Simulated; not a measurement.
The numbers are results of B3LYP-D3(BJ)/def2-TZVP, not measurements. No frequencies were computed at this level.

Input for the program:
```yaml
crystal:
  periodic: [false, false, false]
  atoms:
    - { symbol: C, position_ang: [-1.206505, 0.167205, -0.068995] }
    - { symbol: C, position_ang: [-0.059245, -0.273041, 0.433775] }
    - { symbol: C, position_ang: [1.229148, 0.006561, -0.204062] }
    - { symbol: O, position_ang: [2.297706, -0.365995, 0.205279] }
    - { symbol: H, position_ang: [-1.233394, 0.752752, -0.974671] }
    - { symbol: H, position_ang: [-2.154852, -0.037103, 0.398519] }
    - { symbol: H, position_ang: [-0.020589, -0.860604, 1.340614] }
    - { symbol: H, position_ang: [1.147731, 0.610223, -1.130456] }
basis:
  gaussian: { orbitals: def2-tzvp }
hamiltonian:
  xc: b3lyp
  dispersion: d3bj
relax:
  max_steps: 150
```

Output:

```
Functional definition: B3LYP
867 factors; their error is unknown
mean field evaluation 1: about -5217.5521 eV, gradient 5.8e1 eV
mean field evaluation 2: about -5212.4883 eV, gradient 7.8e1 eV
mean field evaluation 4: about -5224.4282 eV, gradient 3.9e0 eV
mean field evaluation 8: about -5224.4613 eV, gradient 1.8e-1 eV
mean field evaluation 16: about -5224.4511 eV, gradient 1.0e-4 eV
mean field -5224.45108132 eV, -191.9950359784 hartree, gradient 2.7e-5 eV, S^2 0.000000; 0 other end points of the search recorded, 0 dependent functions left out
reference -5224.45131423 eV, -191.9950445376 hartree; 15, 15 occupied and 133, 133 virtual orbitals, 867 factors
relax step   1: F+E_penalty+E_count = -5224.67071637 eV  Δ(F+E_penalty+E_count) = +0.000e0 eV  max|allowed force component| = 3.110e-1 eV/Å  Δτ_max = 0.0000 Å  (29 SCF iters, accepted)
these checks for a lower state are left out or cut short: starts, cluster_reference, orbital_swaps, neighbouring_geometries, increment
867 factors; their error is unknown
mean field -5224.45612607 eV, -191.9952213696 hartree, gradient 1.4e-5 eV, S^2 0.000000; 0 other end points of the search recorded, 0 dependent functions left out
reference -5224.45635913 eV, -191.9952299343 hartree; 15, 15 occupied and 133, 133 virtual orbitals, 867 factors
relax step   2: F+E_penalty+E_count = -5224.67566215 eV  Δ(F+E_penalty+E_count) = -4.946e-3 eV  max|allowed force component| = 1.006e-1 eV/Å  Δτ_max = 0.0095 Å  (33 SCF iters, accepted)
these checks for a lower state are left out or cut short: starts, cluster_reference, orbital_swaps, neighbouring_geometries, increment
867 factors; their error is unknown
mean field evaluation 32: about -5224.4556 eV, gradient 1.5e-5 eV
mean field -5224.45560611 eV, -191.9952022614 hartree, gradient 1.5e-5 eV, S^2 0.000000; 0 other end points of the search recorded, 0 dependent functions left out
reference -5224.45583918 eV, -191.9952108266 hartree; 15, 15 occupied and 133, 133 virtual orbitals, 867 factors
relax step   3: F+E_penalty+E_count = -5224.67514268 eV  Δ(F+E_penalty+E_count) = +5.195e-4 eV  max|allowed force component| = 1.720e-1 eV/Å  Δτ_max = 0.0106 Å  (33 SCF iters, rejected (line search))
these checks for a lower state are left out or cut short: starts, cluster_reference, orbital_swaps, neighbouring_geometries, increment
867 factors; their error is unknown
mean field -5224.45672077 eV, -191.9952432244 hartree, gradient 1.4e-5 eV, S^2 0.000000; 0 other end points of the search recorded, 0 dependent functions left out
reference -5224.45695386 eV, -191.9952517901 hartree; 15, 15 occupied and 133, 133 virtual orbitals, 867 factors
relax step   4: F+E_penalty+E_count = -5224.67624132 eV  Δ(F+E_penalty+E_count) = -5.792e-4 eV  max|allowed force component| = 1.462e-2 eV/Å  Δτ_max = 0.0052 Å  (34 SCF iters, accepted)
these checks for a lower state are left out or cut short: starts, cluster_reference, orbital_swaps, neighbouring_geometries, increment
867 factors; their error is unknown
mean field -5224.45672872 eV, -191.9952435164 hartree, gradient 1.4e-5 eV, S^2 0.000000; 0 other end points of the search recorded, 0 dependent functions left out
reference -5224.45696178 eV, -191.9952520813 hartree; 15, 15 occupied and 133, 133 virtual orbitals, 867 factors
relax step   5: F+E_penalty+E_count = -5224.67627999 eV  Δ(F+E_penalty+E_count) = -3.867e-5 eV  max|allowed force component| = 8.416e-3 eV/Å  Δτ_max = 0.0022 Å  (32 SCF iters, accepted)
867 factors; their error is unknown
mean field evaluation 64: about -5224.4567 eV, gradient 7.0e-2 eV
mean field -5224.45672872 eV, -191.9952435164 hartree, gradient 1.4e-5 eV, S^2 0.000000; 1 other end points of the search recorded, 0 dependent functions left out
reference -5224.45696178 eV, -191.9952520813 hartree; 15, 15 occupied and 133, 133 virtual orbitals, 867 factors
Total energy: -5224.67651305 eV, -192.0033204418 hartree
Atom 0 at    -1.206048     0.166401    -0.067769 Å, force    -0.004608    -0.000938     0.001621 eV/Å
Atom 1 at    -0.060474    -0.279080     0.443362 Å, force    -0.008417     0.001693     0.000662 eV/Å
Atom 2 at     1.224501     0.010417    -0.209639 Å, force     0.006561    -0.005124     0.001055 eV/Å
Atom 3 at     2.296809    -0.363627     0.201743 Å, force    -0.005008     0.004461    -0.004184 eV/Å
Atom 4 at    -1.218676     0.754238    -0.979397 Å, force     0.005575    -0.002779     0.003885 eV/Å
Atom 5 at    -2.161925    -0.035540     0.397181 Å, force     0.002087     0.002440    -0.004289 eV/Å
Atom 6 at    -0.021354    -0.868144     1.352572 Å, force     0.005304     0.001125    -0.002381 eV/Å
Atom 7 at     1.147167     0.615334    -1.138049 Å, force    -0.001495    -0.000879     0.003631 eV/Å
Dipole moment:    -0.666032     0.143571    -0.117746 e Å
```

Cost: roughly 15 core-seconds.
